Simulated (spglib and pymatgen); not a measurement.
# V$_{6}$Si$_{5}$ in Immm

Space group Immm (No. 71); a = 4.9336 Å, b = 8.0481 Å, c = 14.8904 Å, α = β = γ = 90.00°

| atom | site | symmetry | x | y | z |
|---|---|---|---|---|---|
| V | 4i | mm2 | 0.0000 | 0.0000 | 0.3488 |
| V | 4e | 2mm | 0.2468 | 0.0000 | 0.0000 |
| V | 8k | -1 | 0.2500 | 0.2500 | 0.2500 |
| V | 8l | m.. | 0.0000 | 0.2797 | 0.0873 |
| Si | 4i | mm2 | 0.0000 | 0.0000 | 0.1674 |
| Si | 4j | mm2 | 0.0000 | 0.5000 | 0.2125 |
| Si | 4f | 2mm | 0.2422 | 0.0000 | 0.5000 |
| Si | 8l | m.. | 0.0000 | 0.3088 | 0.3949 |

Question: List all atoms of the conventional cell.

Answer: 44 atoms, in fractional coordinates:

```
atom       x       y       z
----  ------  ------  ------
V     0.0000  0.0000  0.3488
V     0.0000  0.0000  0.6512
V     0.5000  0.5000  0.1512
V     0.5000  0.5000  0.8488
V     0.2468  0.0000  0.0000
V     0.2532  0.5000  0.5000
V     0.7468  0.5000  0.5000
V     0.7532  0.0000  0.0000
V     0.2500  0.2500  0.2500
V     0.2500  0.2500  0.7500
V     0.2500  0.7500  0.2500
V     0.2500  0.7500  0.7500
V     0.7500  0.2500  0.2500
V     0.7500  0.2500  0.7500
V     0.7500  0.7500  0.2500
V     0.7500  0.7500  0.7500
V     0.0000  0.2797  0.0873
V     0.0000  0.2797  0.9127
V     0.0000  0.7203  0.0873
V     0.0000  0.7203  0.9127
V     0.5000  0.2203  0.4127
V     0.5000  0.2203  0.5873
V     0.5000  0.7797  0.4127
V     0.5000  0.7797  0.5873
Si    0.0000  0.0000  0.1674
Si    0.0000  0.0000  0.8326
Si    0.5000  0.5000  0.3326
Si    0.5000  0.5000  0.6674
Si    0.0000  0.5000  0.2125
Si    0.0000  0.5000  0.7875
Si    0.5000  0.0000  0.2875
Si    0.5000  0.0000  0.7125
Si    0.2422  0.0000  0.5000
Si    0.2578  0.5000  0.0000
Si    0.7422  0.5000  0.0000
Si    0.7578  0.0000  0.5000
Si    0.0000  0.3088  0.3949
Si    0.0000  0.3088  0.6051
Si    0.0000  0.6912  0.3949
Si    0.0000  0.6912  0.6051
Si    0.5000  0.1912  0.1051
Si    0.5000  0.1912  0.8949
Si    0.5000  0.8088  0.1051
Si    0.5000  0.8088  0.8949
```

Structure: Materials Project mp-1191287, relaxed with DFT. Worked out with spglib and pymatgen to 0.01 Å.
